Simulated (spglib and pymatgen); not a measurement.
## Na3Tl structure problem

Space group P6₃/mmc (No. 194); a = b = 6.9457 Å, c = 5.7138 Å, α = β = 90.00°, γ = 120.00°

| atom | site | symmetry | x | y | z |
|---|---|---|---|---|---|
| Na | 6h | mm2 | 0.1754 | 0.3507 | 0.2500 |
| Tl | 2d | -6m2 | 0.6667 | 0.3333 | 0.2500 |

Which reflections appear in the electron diffraction pattern down [010]?

one of each Friedel pair, out to 0.61 1/Å (kinematic intensities, thin crystal, no double diffraction; above 0.5 % of the strongest):

```tsv
hkl	g (1/Å)	d (Å)	I (%)
100	0.166	6.015	10
101	0.241	4.143	18
1 0 -1	0.241	4.143	18
200	0.332	3.008	27
002	0.350	2.857	100
201	0.376	2.661	67
2 0 -1	0.376	2.661	67
102	0.388	2.581	5.8
1 0 -2	0.388	2.581	5.8
202	0.483	2.071	15
2 0 -2	0.483	2.071	15
300	0.499	2.005	13
103	0.551	1.816	8.2
1 0 -3	0.551	1.816	8.2
302	0.609	1.641	9.6
3 0 -2	0.609	1.641	9.6
```

Structure: Materials Project mp-1186088, relaxed with DFT. Analysis: spglib and pymatgen, 0.01 Å.
